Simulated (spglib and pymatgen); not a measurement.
**ScFe2 in Fd-3m**

```cif
data_Fe16Sc8
_chemical_formula_sum 'Sc8 Fe16'
_space_group_name_H-M_alt 'Fd-3m :1'
_space_group_IT_number 227
_space_group_name_Hall 'F 4d 2 3 -1d'
_cell_length_a 7.03755
_cell_length_b 7.03755
_cell_length_c 7.03755
_cell_angle_alpha 90.000
_cell_angle_beta 90.000
_cell_angle_gamma 90.000
loop_
_atom_site_label
_atom_site_type_symbol
_atom_site_symmetry_multiplicity
_atom_site_Wyckoff_symbol
_atom_site_fract_x
_atom_site_fract_y
_atom_site_fract_z
_atom_site_occupancy
Sc1 Sc 8 a 0.00000 0.00000 0.00000 1
Fe1 Fe 16 d 0.62500 0.62500 0.62500 1
```

Problem. What layers does a cut along (111) meet, and what is the surface unit cell?

Solution. Surface mesh 4.976 Å × 4.976 Å, angle 120.0°, area 21.45 Å². The stacking repeats (up to a lateral shift) every 4.063 Å. Layers (atoms within 0.1 Å grouped), per mesh:

```csv
layer,height (Å),atoms,gap to next (Å)
1,0.00,Fe3,1.52
2,1.52,Sc,0.51
3,2.03,Fe,0.51
4,2.54,Sc,1.52
```

The structure is the DFT-relaxed one (GGA, GGA+U or r2SCAN) of Materials Project entry mp-540. Worked out with spglib and pymatgen to 0.01 Å.
